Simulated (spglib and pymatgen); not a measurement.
```cif
data_Ba2Ge6Rh2
_chemical_formula_sum 'Ba2 Ge6 Rh2'
_space_group_name_H-M_alt 'I4mm'
_space_group_IT_number 107
_space_group_name_Hall 'I 4 -2'
_cell_length_a 4.55058
_cell_length_b 4.55058
_cell_length_c 10.30146
_cell_angle_alpha 90.000
_cell_angle_beta 90.000
_cell_angle_gamma 90.000
loop_
_atom_site_label
_atom_site_type_symbol
_atom_site_symmetry_multiplicity
_atom_site_Wyckoff_symbol
_atom_site_fract_x
_atom_site_fract_y
_atom_site_fract_z
_atom_site_occupancy
Ba1 Ba 2 a 0.00000 0.00000 0.59118 1
Ge1 Ge 2 a 0.00000 0.00000 0.99824 1
Ge2 Ge 4 b 0.00000 0.50000 0.34306 1
Rh1 Rh 2 a 0.00000 0.00000 0.24177 1
```

Decompose the zone-centre vibrations into irreducible representations and say which are IR or Raman active.

Point group 4mm, 5 atoms in the primitive cell, 15 modes. Γ = 4A1 + B1 + 5E. Acoustic: A1 + E. IR active: 3A1 + 4E. Raman active: 3A1 + B1 + 4E. Silent: none. (Labels as in phonopy's character tables, standard setting.)

Structure: Materials Project mp-1070247, relaxed with DFT. (spglib and pymatgen; tolerance 0.01 Å.)
